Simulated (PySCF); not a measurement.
Gas-phase reaction: GeO₂ + 4 H = GeH₄ + O₂

Energies from PySCF, thermal terms from the rigid-rotor harmonic-oscillator model, ideal gas at 1 bar. † marks an energy on the PBE0/def2-TZVP geometry and frequencies. Open shells (unrestricted): H (multiplicity 2), O₂ (multiplicity 3); the rest are closed-shell singlets. B3LYP is the form with VWN-RPA correlation. Ge: all electrons, no relativistic terms. GeO₂: computed as isolated molecules; such fragments, hydroxides, amides, oligomers or adducts are transient or little studied in the gas.

r2SCAN/def2-TZVP† gives ΔH°(298 K) = -731 kJ.

Task: What do PBE/def2-TZVP†, BLYP/def2-TZVP†, B3LYP/def2-TZVP† give?

Result: PBE/def2-TZVP†: -685 kJ; BLYP/def2-TZVP†: -695 kJ; B3LYP/def2-TZVP†: -745 kJ. For scale, ΔH°(298 K) is -731 kJ at this level, -742 kJ at ωB97M-V/def2-TZVP†, and runs from -786 to -516 kJ over the 20 levels computed.
